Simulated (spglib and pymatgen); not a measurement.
Simulated powder pattern, Fe Kα, λ = 1.93735 Å (kinematic, ideal powder, no thermal factors, no anomalous dispersion; the 14 strongest lines at most, above 1 %, up to 2θ = 90°):

```tsv
2θ (°)	I/Imax (%)
24.65	5.9
32.35	28
39.06	12
42.68	6.9
48.51	22
49.91	100
50.55	15
59.80	7.5
61.94	32
71.63	7.2
72.67	13
75.71	3.9
82.36	11
83.93	15
```

Task: To which candidate does the pattern belong?
A. HfCuSn, P6₃mc (No. 186), a = b = 4.4475 Å, c = 6.4124 Å, α = β = 90.00°, γ = 120.00°
B. HfCuGe2, P4/nmm, origin choice 1 (No. 129), a = b = 3.7648 Å, c = 9.0749 Å, α = β = γ = 90.00°
C. HfCuSi2, P4/nmm, origin choice 1 (No. 129), a = b = 3.6614 Å, c = 8.9635 Å, α = β = γ = 90.00°
D. HfGeS, P4/nmm, origin choice 1 (No. 129), a = b = 3.6130 Å, c = 7.9338 Å, α = β = γ = 90.00°

Result: B, HfCuGe2, P4/nmm, origin choice 1 (No. 129), a = b = 3.7648 Å, c = 9.0749 Å, α = β = γ = 90.00°

Other candidates: HfGeS, DFT-relaxed, Materials Project mp-7918; HfCuSn, DFT-relaxed, Materials Project mp-1018713; HfCuSi2, DFT-relaxed, Materials Project mp-20401.

Coordinates from mp-1080469 of the Materials Project (computed, not measured). By spglib and pymatgen, symprec 0.01 Å.
